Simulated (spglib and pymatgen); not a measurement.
## ZnSO₄ in F-43m

```cif
data_O16S4Zn4
_chemical_formula_sum 'Zn4 S4 O16'
_space_group_name_H-M_alt 'F-43m'
_space_group_IT_number 216
_space_group_name_Hall 'F -4 2 3'
_cell_length_a 7.74561
_cell_length_b 7.74561
_cell_length_c 7.74561
_cell_angle_alpha 90.000
_cell_angle_beta 90.000
_cell_angle_gamma 90.000
loop_
_atom_site_label
_atom_site_type_symbol
_atom_site_symmetry_multiplicity
_atom_site_Wyckoff_symbol
_atom_site_fract_x
_atom_site_fract_y
_atom_site_fract_z
_atom_site_occupancy
Zn1 Zn 4 c 0.25000 0.25000 0.25000 1
S1 S 4 a 0.00000 0.00000 0.00000 1
O1 O 16 e 0.10829 0.10829 0.10829 1
```

### Question
Decompose the zone-centre vibrations into irreducible representations and say which are IR or Raman active.

### Answer
Point group -43m, 6 atoms in the primitive cell, 18 modes. Γ = A1 + E + T1 + 4T2. Acoustic: T2. IR active: 3T2. Raman active: A1 + E + 3T2. Silent: T1. (Labels as in phonopy's character tables, standard setting.)

Coordinates from mp-545756 of the Materials Project (computed, not measured). Analysis: spglib and pymatgen, 0.01 Å.
